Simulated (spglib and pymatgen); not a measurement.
Space group P6₃/mmc (No. 194); a = b = 5.574 Å, c = 4.491 Å, α = β = 90.00°, γ = 120.00°

| atom | site | symmetry | x | y | z |
|---|---|---|---|---|---|
| Ti | 2d | -6m2 | 0.6667 | 0.3333 | 0.2500 |
| Pt | 6h | mm2 | 0.1672 | 0.3344 | 0.2500 |

Problem. List the strongest reflections for Mo Kα radiation (λ = 0.71073 Å).

Solution. Simulated powder pattern, Mo Kα, λ = 0.71073 Å (kinematic, ideal powder, no thermal factors, no anomalous dispersion; the 30 strongest lines at most, above 1 %, up to 2θ = 45°):

```
2θ (°)  d (Å)  I/Imax (%)         hkl
------  -----  ----------  ----------
8.44    4.827         5.9  (1 0 -1 0)
12.41   3.288          16  (1 0 -1 1)
14.65   2.787         7.3  (1 1 -2 0)
16.93   2.413          23  (2 0 -2 0)
18.21   2.245          26      (0002)
19.25   2.126         100  (2 0 -2 1)
20.10   2.036         1.6  (1 0 -1 2)
22.46   1.824         1.4  (2 1 -3 0)
23.45   1.748         4.4  (1 1 -2 2)
24.27   1.690         5.8  (2 1 -3 1)
24.97   1.644          16  (2 0 -2 2)
25.52   1.609         1.8  (3 0 -3 0)
28.78   1.430         1.9  (1 0 -1 3)
29.07   1.416         1.4  (2 1 -3 2)
29.55   1.393          20  (2 2 -4 0)
31.53   1.308         2.0  (3 0 -3 2)
32.16   1.283         2.8  (3 1 -4 1)
32.44   1.272          22  (2 0 -2 3)
34.25   1.207         3.1  (4 0 -4 0)
34.93   1.184          24  (2 2 -4 2)
35.51   1.165          17  (4 0 -4 1)
35.77   1.157         1.9  (2 1 -3 3)
36.91   1.123         3.3      (0004)
38.60   1.075         1.7  (3 2 -5 1)
39.06   1.063         4.1  (4 0 -4 2)
40.86   1.018         3.5  (2 0 -2 4)
41.72   0.998         1.3  (3 1 -4 3)
43.76   0.954         1.4  (4 1 -5 2)
44.45   0.939         8.0  (4 0 -4 3)
```

Coordinates from mp-972220 of the Materials Project (computed, not measured). By spglib and pymatgen, symprec 0.01 Å.
